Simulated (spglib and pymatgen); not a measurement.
SmInCu structure problem

```yaml
crystal:
  lattice:
    - [7.51480, 0.00000, 0.00000]
    - [-3.75740, 6.50801, 0.00000]
    - [0.00000, 0.00000, 4.01797]
  atoms:
    - { symbol: Sm, position: [0.41280, 0.41280, 0.50000] }
    - { symbol: Sm, position: [0.00000, 0.58720, 0.50000] }
    - { symbol: Sm, position: [0.58720, 0.00000, 0.50000] }
    - { symbol: In, position: [0.75090, 0.75090, 0.00000] }
    - { symbol: In, position: [0.00000, 0.24910, 0.00000] }
    - { symbol: In, position: [0.24910, 0.00000, 0.00000] }
    - { symbol: Cu, position: [0.66667, 0.33333, 0.00000] }
    - { symbol: Cu, position: [0.33333, 0.66667, 0.00000] }
    - { symbol: Cu, position: [0.00000, 0.00000, 0.50000] }
```

### Question
Write the same structure as an XYZ file.

### Answer

```xyz
9
Lattice="7.5148 0.0000 0.0000 -3.7574 6.5080 0.0000 0.0000 0.0000 4.0180" Properties=species:S:1:pos:R:3 pbc="T T T"
Sm     1.5511     2.6865     2.0090
Sm    -2.2063     3.8215     2.0090
Sm     4.4127     0.0000     2.0090
In     2.8214     4.8869     0.0000
In    -0.9360     1.6211     0.0000
In     1.8719     0.0000     0.0000
Cu     3.7574     2.1693     0.0000
Cu     0.0000     4.3387     0.0000
Cu     0.0000     0.0000     2.0090
```

Structure: Materials Project mp-1179530, relaxed with DFT. By spglib and pymatgen, symprec 0.01 Å.
